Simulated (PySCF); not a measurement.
Gas-phase reaction: AlCH3 + Al(CH3)2NH2 + 2 C2H4 = 2 Al(CH3)3 + HCN

Method: PySCF energies plus ideal-gas RRHO corrections (1 bar). † marks an energy on the PBE0/def2-TZVP geometry and frequencies. CCSD(T) freezes the core. All species are closed-shell singlets. B3LYP is the form with VWN-RPA correlation. Methyl groups turn as free rotors in Al(CH3)2NH2, Al(CH3)3. AlCH3, Al(CH3)2NH2: computed as isolated molecules; such fragments, hydroxides, amides, oligomers or adducts are transient or little studied in the gas. CCSD(T) isn't extrapolated to the basis-set limit. The harmonic model lacks anharmonicity and excited electronic states, which grow with temperature; levels with a mode under 35 cm⁻¹ are left out.

ΔH° and ΔS° at 298 K: B3LYP/def2-TZVP† -121 kJ, -125 J/K; CCSD(T)/def2-SVP† -136 kJ, -125 J/K; HF/def2-TZVP† -113 kJ, -125 J/K; M06-2X/def2-TZVP† -143 kJ, -125 J/K.

### Question
With the heat capacities included, give log10 K (1 bar) at 500, 800, 1200, 1600, 2000 K from B3LYP/def2-TZVP†, CCSD(T)/def2-SVP†, HF/def2-TZVP†, M06-2X/def2-TZVP†.

### Answer
```
T (K)  B3LYP/def2-TZVP†  CCSD(T)/def2-SVP†  HF/def2-TZVP†  M06-2X/def2-TZVP†
-----  ----------------  -----------------  -------------  -----------------
500                 6.1                7.7            5.3                8.5
800                 1.6                2.5            1.0                3.0
1200               -0.9               -0.3           -1.3                0.0
1600               -2.1               -1.7           -2.4               -1.4
2000               -2.8               -2.5           -3.1               -2.3
```
